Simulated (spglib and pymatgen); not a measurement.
Simulated powder pattern, Cu Kα1, λ = 1.54056 Å (kinematic, ideal powder, no thermal factors, no anomalous dispersion; the 14 strongest lines at most, above 1 %, up to 2θ = 90°):

```json
[
 {"2θ (°)": "34.59", "I/Imax (%)": "30"},
 {"2θ (°)": "35.85", "I/Imax (%)": "100"},
 {"2θ (°)": "36.31", "I/Imax (%)": "32"},
 {"2θ (°)": "36.95", "I/Imax (%)": "32"},
 {"2θ (°)": "37.12", "I/Imax (%)": "21"},
 {"2θ (°)": "39.62", "I/Imax (%)": "36"},
 {"2θ (°)": "41.67", "I/Imax (%)": "56"},
 {"2θ (°)": "42.28", "I/Imax (%)": "26"},
 {"2θ (°)": "46.77", "I/Imax (%)": "22"},
 {"2θ (°)": "46.88", "I/Imax (%)": "18"},
 {"2θ (°)": "55.24", "I/Imax (%)": "15"},
 {"2θ (°)": "60.86", "I/Imax (%)": "17"},
 {"2θ (°)": "70.24", "I/Imax (%)": "22"},
 {"2θ (°)": "72.27", "I/Imax (%)": "12"}
]
```

### Question
Which structure gives this pattern?
(A) Y3Zn11, Immm (No. 71), a = 4.3310 Å, b = 8.8104 Å, c = 12.8163 Å, α = β = γ = 90.00°
(B) ZnS, F-43m (No. 216), a = b = c = 5.3874 Å, α = β = γ = 90.00°
(C) ZnS, P6₃mc (No. 186), a = b = 3.8080 Å, c = 18.6787 Å, α = β = 90.00°, γ = 120.00°
(D) YZn3, Pnma (No. 62), a = 6.6091 Å, b = 4.3496 Å, c = 10.0441 Å, α = β = γ = 90.00°

### Answer
A, Y3Zn11, Immm (No. 71), a = 4.3310 Å, b = 8.8104 Å, c = 12.8163 Å, α = β = γ = 90.00°

Other candidates: YZn3, DFT-relaxed, Materials Project mp-30884; ZnS, DFT-relaxed, Materials Project mp-10695; ZnS, DFT-relaxed, Materials Project mp-9946.

Structure: Materials Project mp-1103536, relaxed with DFT. Worked out with spglib and pymatgen to 0.01 Å.
